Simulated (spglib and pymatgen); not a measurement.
Space group Pnma (No. 62); a = 7.474 Å, b = 11.389 Å, c = 12.086 Å, α = 90.00°, β = 90.00°, γ = 90.00°

| atom | site | symmetry | x | y | z |
|---|---|---|---|---|---|
| K | 4c | .m. | 0.0889 | 0.2500 | 0.7651 |
| K | 8d | 1 | 0.0762 | 0.0698 | 0.1360 |
| Fe | 8d | 1 | 0.0515 | 0.1333 | 0.4684 |
| Se | 8d | 1 | 0.1549 | 0.5574 | 0.3902 |
| Se | 4c | .m. | 0.1940 | 0.7500 | 0.0326 |
| Se | 4c | .m. | 0.4088 | 0.2500 | 0.1729 |

Decompose the zone-centre vibrations into irreducible representations and say which are IR or Raman active.

Point group mmm, 36 atoms in the primitive cell, 108 modes. Γ = 15Ag + 12B1g + 15B2g + 12B3g + 12Au + 15B1u + 12B2u + 15B3u. Acoustic: B1u + B2u + B3u. IR active: 14B1u + 11B2u + 14B3u. Raman active: 15Ag + 12B1g + 15B2g + 12B3g. Silent: 12Au. (Labels as in phonopy's character tables, standard setting.)

State what symmetry allows for the dielectric, piezoelectric and elastic tensors.


```
Item                                                                                   Result
------------------------  -------------------------------------------------------------------
Point group                                                                               mmm
Centre of inversion                                                                       yes
Chiral (Sohncke) group                                                                     no
Spontaneous polarisation                                                            forbidden
Dielectric tensor                                       3 independent; non-zero ε11, ε22, ε33
Piezoelectric tensor                                                                 all zero
Elastic tensor            9 independent; non-zero C11, C12, C13, C22, C23, C33, C44, C55, C66
```

(Cartesian frame: a along x, b in the xy plane; Voigt indices.)

Structure: Materials Project mp-541998, relaxed with DFT. Worked out with spglib and pymatgen to 0.01 Å.
